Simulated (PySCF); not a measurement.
AlCl2, SMILES [Cl][Al+][Cl], charge +1. The structure is a stationary point at ωB97X-D3(BJ)/def2-TZVP. The spin state was assumed, not searched. The isomer is the one that the SMILES or the coordinates give; other isomers of the formula were not compared.

PySCF with TDDFT-PBE0/def2-SVPD puts the lowest singlet excitations at 5.65, 5.65, 6.05, 6.05, 7.29, 7.34 eV.

Q: What are the lowest excitation roots from ADC(2)/aug-cc-pVDZ run with PySCF? (The exact figures need the calculation; the answer reports its results.)

A: 6.14, 6.14, 6.69, 6.69, 7.79, 7.85 eV. S1 differs by 0.49 eV (second minus first; roots are paired by order, and the bases may differ).
